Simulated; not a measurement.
A set of cells, compared by their Bader charge of Mo.

Cell A: a stack of composition Co76Mo12S24 built on Co (hcp, P6₃/mmc) (0001), with 76 atoms on that crystal's sites, 112 atoms, hexagonal cell of 10.76 Å (100.3 Å²), symmetry P3, 11.3 Å thick under 16 Å of vacuum, in-plane vectors held at the crystal's, which may strain the added film; planes from bottom to top: S12 | Mo12 | S12 | Co19 × 4, its two faces unlike (dipole correction applied); spin state with PBE: parallel moments, net moment 123.6 μB a cell, k-point mesh 4×4×1.
```yaml
crystal:
  lattice:
    - [10.76318, 0.00000, 0.00000]
    - [5.38159, 9.32118, 0.00000]
    - [0.00000, 0.00000, 27.22387]
  atoms:
    - { symbol: S, position: [0.16781, 0.33431, 0.29429] }
    - { symbol: Mo, position: [0.16723, 0.50039, 0.35283] }
    - { symbol: S, position: [0.16098, 0.33553, 0.41231] }
    - { symbol: S, position: [0.33431, 0.49788, 0.29429] }
    - { symbol: Mo, position: [0.33401, 0.66753, 0.35053] }
    - { symbol: S, position: [0.33553, 0.50349, 0.41231] }
    - { symbol: S, position: [0.49692, 0.66718, 0.29002] }
    - { symbol: Mo, position: [0.50039, 0.83333, 0.34768] }
    - { symbol: S, position: [0.50433, 0.66806, 0.40667] }
    - { symbol: S, position: [0.16563, 0.83594, 0.29388] }
    - { symbol: Mo, position: [0.16560, 0.00128, 0.35229] }
    - { symbol: S, position: [0.17160, 0.83209, 0.41238] }
    - { symbol: S, position: [0.32785, 0.00600, 0.29295] }
    - { symbol: Mo, position: [0.33238, 0.16723, 0.35283] }
    - { symbol: S, position: [0.34029, 0.99394, 0.40981] }
    - { symbol: S, position: [0.49788, 0.16781, 0.29429] }
    - { symbol: Mo, position: [0.50039, 0.33238, 0.35283] }
    - { symbol: S, position: [0.50349, 0.16098, 0.41231] }
    - { symbol: S, position: [0.66615, 0.32785, 0.29295] }
    - { symbol: Mo, position: [0.66627, 0.50039, 0.34768] }
    - { symbol: S, position: [0.66577, 0.34029, 0.40981] }
    - { symbol: S, position: [0.83591, 0.49692, 0.29002] }
    - { symbol: Mo, position: [0.83333, 0.66627, 0.34768] }
    - { symbol: S, position: [0.82761, 0.50433, 0.40667] }
    - { symbol: S, position: [0.00600, 0.66615, 0.29295] }
    - { symbol: Mo, position: [0.00128, 0.83312, 0.35229] }
    - { symbol: S, position: [0.99394, 0.66577, 0.40981] }
    - { symbol: S, position: [0.66718, 0.83591, 0.29002] }
    - { symbol: Mo, position: [0.66753, 0.99846, 0.35053] }
    - { symbol: S, position: [0.66806, 0.82761, 0.40667] }
    - { symbol: S, position: [0.83594, 0.99843, 0.29388] }
    - { symbol: Mo, position: [0.83312, 0.16560, 0.35229] }
    - { symbol: S, position: [0.83209, 0.99631, 0.41238] }
    - { symbol: S, position: [0.99843, 0.16563, 0.29388] }
    - { symbol: Mo, position: [0.99846, 0.33401, 0.35053] }
    - { symbol: S, position: [0.99631, 0.17160, 0.41238] }
    - { symbol: Co, position: [0.83965, 0.89928, 0.48757] }
    - { symbol: Co, position: [0.82334, 0.77219, 0.55833] }
    - { symbol: Co, position: [0.84169, 0.89486, 0.63363] }
    - { symbol: Co, position: [0.82425, 0.77186, 0.70529] }
    - { symbol: Co, position: [0.94991, 0.63659, 0.48694] }
    - { symbol: Co, position: [0.92934, 0.51041, 0.55843] }
    - { symbol: Co, position: [0.94720, 0.63230, 0.63345] }
    - { symbol: Co, position: [0.92954, 0.50906, 0.70532] }
    - { symbol: Co, position: [0.68049, 0.79372, 0.48601] }
    - { symbol: Co, position: [0.66667, 0.66667, 0.55756] }
    - { symbol: Co, position: [0.68372, 0.78955, 0.63320] }
    - { symbol: Co, position: [0.66667, 0.66667, 0.70512] }
    - { symbol: Co, position: [0.79372, 0.52580, 0.48601] }
    - { symbol: Co, position: [0.77219, 0.40447, 0.55833] }
    - { symbol: Co, position: [0.78955, 0.52674, 0.63320] }
    - { symbol: Co, position: [0.77186, 0.40388, 0.70529] }
    - { symbol: Co, position: [0.89928, 0.26107, 0.48757] }
    - { symbol: Co, position: [0.87660, 0.14112, 0.55932] }
    - { symbol: Co, position: [0.89486, 0.26345, 0.63363] }
    - { symbol: Co, position: [0.87712, 0.14057, 0.70558] }
    - { symbol: Co, position: [0.41350, 0.94991, 0.48694] }
    - { symbol: Co, position: [0.40447, 0.82334, 0.55833] }
    - { symbol: Co, position: [0.42050, 0.94720, 0.63345] }
    - { symbol: Co, position: [0.40388, 0.82425, 0.70529] }
    - { symbol: Co, position: [0.52580, 0.68049, 0.48601] }
    - { symbol: Co, position: [0.51041, 0.56025, 0.55843] }
    - { symbol: Co, position: [0.52674, 0.68372, 0.63320] }
    - { symbol: Co, position: [0.50906, 0.56139, 0.70532] }
    - { symbol: Co, position: [0.63659, 0.41350, 0.48694] }
    - { symbol: Co, position: [0.61396, 0.29776, 0.55893] }
    - { symbol: Co, position: [0.63230, 0.42050, 0.63345] }
    - { symbol: Co, position: [0.61401, 0.29844, 0.70556] }
    - { symbol: Co, position: [0.73802, 0.15528, 0.48781] }
    - { symbol: Co, position: [0.71783, 0.03476, 0.55907] }
    - { symbol: Co, position: [0.73685, 0.15757, 0.63373] }
    - { symbol: Co, position: [0.71910, 0.03503, 0.70553] }
    - { symbol: Co, position: [0.26107, 0.83965, 0.48757] }
    - { symbol: Co, position: [0.24741, 0.71783, 0.55907] }
    - { symbol: Co, position: [0.26345, 0.84169, 0.63363] }
    - { symbol: Co, position: [0.24588, 0.71910, 0.70553] }
    - { symbol: Co, position: [0.37181, 0.57199, 0.48731] }
    - { symbol: Co, position: [0.35169, 0.45523, 0.55889] }
    - { symbol: Co, position: [0.36926, 0.57815, 0.63368] }
    - { symbol: Co, position: [0.35097, 0.45614, 0.70570] }
    - { symbol: Co, position: [0.47390, 0.31251, 0.48667] }
    - { symbol: Co, position: [0.45523, 0.19308, 0.55889] }
    - { symbol: Co, position: [0.47386, 0.31539, 0.63391] }
    - { symbol: Co, position: [0.45614, 0.19290, 0.70570] }
    - { symbol: Co, position: [0.57199, 0.05620, 0.48731] }
    - { symbol: Co, position: [0.56025, 0.92934, 0.55843] }
    - { symbol: Co, position: [0.57815, 0.05259, 0.63368] }
    - { symbol: Co, position: [0.56139, 0.92954, 0.70532] }
    - { symbol: Co, position: [0.10670, 0.73802, 0.48781] }
    - { symbol: Co, position: [0.08827, 0.61396, 0.55893] }
    - { symbol: Co, position: [0.10558, 0.73685, 0.63373] }
    - { symbol: Co, position: [0.08755, 0.61401, 0.70556] }
    - { symbol: Co, position: [0.21359, 0.47390, 0.48667] }
    - { symbol: Co, position: [0.19308, 0.35169, 0.55889] }
    - { symbol: Co, position: [0.21075, 0.47386, 0.63391] }
    - { symbol: Co, position: [0.19290, 0.35097, 0.70570] }
    - { symbol: Co, position: [0.31251, 0.21359, 0.48667] }
    - { symbol: Co, position: [0.29776, 0.08827, 0.55893] }
    - { symbol: Co, position: [0.31539, 0.21075, 0.63391] }
    - { symbol: Co, position: [0.29844, 0.08755, 0.70556] }
    - { symbol: Co, position: [0.05620, 0.37181, 0.48731] }
    - { symbol: Co, position: [0.03476, 0.24741, 0.55907] }
    - { symbol: Co, position: [0.05259, 0.36926, 0.63368] }
    - { symbol: Co, position: [0.03503, 0.24588, 0.70553] }
    - { symbol: Co, position: [0.15528, 0.10670, 0.48781] }
    - { symbol: Co, position: [0.14112, 0.98228, 0.55932] }
    - { symbol: Co, position: [0.15757, 0.10558, 0.63373] }
    - { symbol: Co, position: [0.14057, 0.98231, 0.70558] }
    - { symbol: Co, position: [0.00000, 0.00000, 0.48887] }
    - { symbol: Co, position: [0.98228, 0.87660, 0.55932] }
    - { symbol: Co, position: [0.00000, 0.00000, 0.63378] }
    - { symbol: Co, position: [0.98231, 0.87712, 0.70558] }
```

Cell B: a stack of composition Co76Mo12B19S24N19 built on Co (hcp, P6₃/mmc) (0001), with 76 atoms on that crystal's sites, 150 atoms, hexagonal cell of 10.76 Å (100.3 Å²), symmetry P3, 14.4 Å thick under 16 Å of vacuum, in-plane vectors held at the crystal's, which may strain the added film; planes from bottom to top: S12 | Mo12 | S12 | B19N19 | Co19 × 4, its two faces unlike (dipole correction applied); spin state with PBE: parallel moments, net moment 122.2 μB a cell, k-point mesh 4×4×1.
```
CELL_PARAMETERS angstrom
     10.76318     0.00000     0.00000
      5.38159     9.32118     0.00000
      0.00000     0.00000    30.50099
ATOMIC_POSITIONS crystal
  S  0.16668 0.33332 0.26406
  Mo 0.16670 0.49998 0.31602
  S  0.16691 0.33330 0.36792
  S  0.33332 0.50000 0.26406
  Mo 0.33325 0.66658 0.31607
  S  0.33330 0.49980 0.36792
  S  0.50009 0.66660 0.26420
  Mo 0.49991 0.83336 0.31616
  S  0.49974 0.66653 0.36797
  S  0.16670 0.83322 0.26406
  Mo 0.16666 0.99994 0.31601
  S  0.16645 0.83336 0.36788
  S  0.33348 0.99982 0.26411
  Mo 0.33332 0.16670 0.31602
  S  0.33295 0.00028 0.36792
  S  0.50000 0.16668 0.26406
  Mo 0.49998 0.33332 0.31602
  S  0.49980 0.16691 0.36792
  S  0.66669 0.33348 0.26411
  Mo 0.66673 0.49991 0.31616
  S  0.66677 0.33295 0.36792
  S  0.83331 0.50009 0.26420
  Mo 0.83336 0.66673 0.31616
  S  0.83373 0.49974 0.36797
  S  0.99982 0.66669 0.26411
  Mo 0.99994 0.83339 0.31601
  S  0.00028 0.66677 0.36792
  S  0.66660 0.83331 0.26420
  Mo 0.66658 0.00017 0.31607
  S  0.66653 0.83373 0.36797
  S  0.83322 0.00008 0.26406
  Mo 0.83339 0.16666 0.31601
  S  0.83336 0.00019 0.36788
  S  0.00008 0.16670 0.26406
  Mo 0.00017 0.33325 0.31607
  S  0.00019 0.16645 0.36788
  N  0.84216 0.89454 0.47116
  B  0.70184 0.91227 0.47531
  Co 0.84230 0.89477 0.54138
  Co 0.82477 0.77193 0.60511
  Co 0.84213 0.89482 0.67160
  Co 0.82465 0.77193 0.73587
  N  0.94728 0.63148 0.47167
  B  0.80711 0.64903 0.47612
  Co 0.94769 0.63144 0.54157
  Co 0.93002 0.50867 0.60510
  Co 0.94744 0.63155 0.67164
  Co 0.92991 0.50873 0.73587
  N  0.68429 0.78932 0.47250
  B  0.54386 0.80711 0.47612
  Co 0.68430 0.78959 0.54187
  Co 0.66667 0.66667 0.60530
  Co 0.68423 0.78955 0.67171
  Co 0.66667 0.66667 0.73592
  N  0.78932 0.52638 0.47250
  B  0.64903 0.54386 0.47612
  Co 0.78959 0.52611 0.54187
  Co 0.77193 0.40330 0.60511
  Co 0.78955 0.52623 0.67171
  Co 0.77193 0.40343 0.73587
  N  0.89454 0.26330 0.47116
  B  0.75428 0.28068 0.47476
  Co 0.89477 0.26293 0.54138
  Co 0.87718 0.14024 0.60486
  Co 0.89482 0.26304 0.67160
  Co 0.87718 0.14030 0.73581
  N  0.42124 0.94728 0.47167
  B  0.28068 0.96504 0.47476
  Co 0.42087 0.94769 0.54157
  Co 0.40330 0.82477 0.60511
  Co 0.42101 0.94744 0.67164
  Co 0.40343 0.82465 0.73587
  N  0.52638 0.68429 0.47250
  B  0.38588 0.70184 0.47531
  Co 0.52611 0.68430 0.54187
  Co 0.50867 0.56131 0.60510
  Co 0.52623 0.68423 0.67171
  Co 0.50873 0.56136 0.73587
  N  0.63148 0.42124 0.47167
  B  0.49111 0.43862 0.47463
  Co 0.63144 0.42087 0.54157
  Co 0.61397 0.29807 0.60490
  Co 0.63155 0.42101 0.67164
  Co 0.61401 0.29817 0.73582
  N  0.73681 0.15789 0.47068
  B  0.59645 0.17546 0.47419
  Co 0.73685 0.15782 0.54123
  Co 0.71933 0.03507 0.60491
  Co 0.73686 0.15792 0.67157
  Co 0.71931 0.03507 0.73582
  N  0.26330 0.84216 0.47116
  B  0.12282 0.85967 0.47416
  Co 0.26293 0.84230 0.54138
  Co 0.24560 0.71933 0.60491
  Co 0.26304 0.84213 0.67160
  Co 0.24561 0.71931 0.73582
  N  0.36848 0.57909 0.47107
  B  0.22809 0.59645 0.47419
  Co 0.36823 0.57895 0.54136
  Co 0.35089 0.45606 0.60483
  Co 0.36829 0.57895 0.67159
  Co 0.35089 0.45610 0.73580
  N  0.47370 0.31583 0.47039
  B  0.33333 0.33333 0.47379
  Co 0.47359 0.31577 0.54116
  Co 0.45606 0.19305 0.60483
  Co 0.47365 0.31582 0.67154
  Co 0.45610 0.19301 0.73580
  N  0.57909 0.05243 0.47107
  B  0.43862 0.07027 0.47463
  Co 0.57895 0.05283 0.54136
  Co 0.56131 0.93002 0.60510
  Co 0.57895 0.05276 0.67159
  Co 0.56136 0.92991 0.73587
  N  0.10531 0.73681 0.47068
  B  0.96504 0.75428 0.47476
  Co 0.10534 0.73685 0.54123
  Co 0.08796 0.61397 0.60490
  Co 0.10521 0.73686 0.67157
  Co 0.08783 0.61401 0.73582
  N  0.21047 0.47370 0.47039
  B  0.07027 0.49111 0.47463
  Co 0.21064 0.47359 0.54116
  Co 0.19305 0.35089 0.60483
  Co 0.21053 0.47365 0.67154
  Co 0.19301 0.35089 0.73580
  N  0.31583 0.21047 0.47039
  B  0.17546 0.22809 0.47419
  Co 0.31577 0.21064 0.54116
  Co 0.29807 0.08796 0.60490
  Co 0.31582 0.21053 0.67154
  Co 0.29817 0.08783 0.73582
  N  0.05243 0.36848 0.47107
  B  0.91227 0.38588 0.47531
  Co 0.05283 0.36823 0.54136
  Co 0.03507 0.24560 0.60491
  Co 0.05276 0.36829 0.67159
  Co 0.03507 0.24561 0.73582
  N  0.15789 0.10531 0.47068
  B  0.01751 0.12282 0.47416
  Co 0.15782 0.10534 0.54123
  Co 0.14024 0.98259 0.60486
  Co 0.15792 0.10521 0.67157
  Co 0.14030 0.98252 0.73581
  N  0.00000 0.00000 0.47045
  B  0.85967 0.01751 0.47416
  Co 0.00000 0.00000 0.54117
  Co 0.98259 0.87718 0.60486
  Co 0.00000 0.00000 0.67155
  Co 0.98252 0.87718 0.73581
```

Computed with an electronic-structure code (plane waves, PAW), the program's default PAW set, cutoff 420 eV. The structures are at rest with PBE+D3(BJ), within the held lattices; other levels are single points on them. Neutral cells; Fermi-Dirac smearing of at most 0.10 eV in the solids, energies taken to zero width. The lattices are those relaxed with PBE+D3(BJ) or held as stated, so at other levels the solids can be strained. Larger cells are relaxed from a start prepared with the learned potential CHGNet, on a coarser mesh till forces fall under 0.03 eV/Å, which some starts already meet. No structure search was made; lower ones may exist. The d electrons get no Hubbard U. No search over spin orders was made beyond those shown. No correction for cell size. A dispersion term ran beside these levels; it doesn't touch the electrons. Electrons of density maxima off the nuclei are shared among the atoms. Mean over the atoms, with the range where they differ; positive means electrons lost.

Predict the Bader charge of Mo (e) of each cell with PBE.


| system | PBE |
|---|---|
| A | 1.15 |
| B | 1.21 |

With PBE the value of B exceeds that of A by 0.06 e.

The program is a first-principles code.
